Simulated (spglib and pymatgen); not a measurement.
Space group P6/mmm (No. 191); a = b = 5.495 Å, c = 3.060 Å, α = β = 90.00°, γ = 120.00°

```tsv
atom	site	symmetry	x	y	z
Ce	1a	6/mmm	0.0000	0.0000	0.0000
B	2c	-6m2	0.3333	0.6667	0.0000
Rh	3g	mmm	0.5000	0.5000	0.5000
```

### Question
Do the factor-group analysis of the Γ-point phonons.

### Answer
Point group 6/mmm, 6 atoms in the primitive cell, 18 modes. Γ = B1g + E2g + 3A2u + B1u + B2u + 4E1u + E2u. Acoustic: A2u + E1u. IR active: 2A2u + 3E1u. Raman active: E2g. Silent: B1g + B1u + B2u + E2u. (Labels as in phonopy's character tables, standard setting.)

### Question
Can this crystal be polar, piezoelectric or chiral, and how many independent tensor components has it?

### Answer
| Quantity | Value |
|---|---|
| Point group | 6/mmm |
| Centre of inversion | yes |
| Chiral (Sohncke) group | no |
| Spontaneous polarisation | forbidden |
| Dielectric tensor | 2 independent; non-zero ε11, ε22, ε33 |
| Piezoelectric tensor | all zero |
| Elastic tensor | 5 independent; non-zero C11, C12, C13, C22, C23, C33, C44, C55, C66 |

(Cartesian frame: a along x, b in the xy plane; Voigt indices.)

Structure: Materials Project mp-5757, relaxed with DFT. By spglib and pymatgen, symprec 0.01 Å.
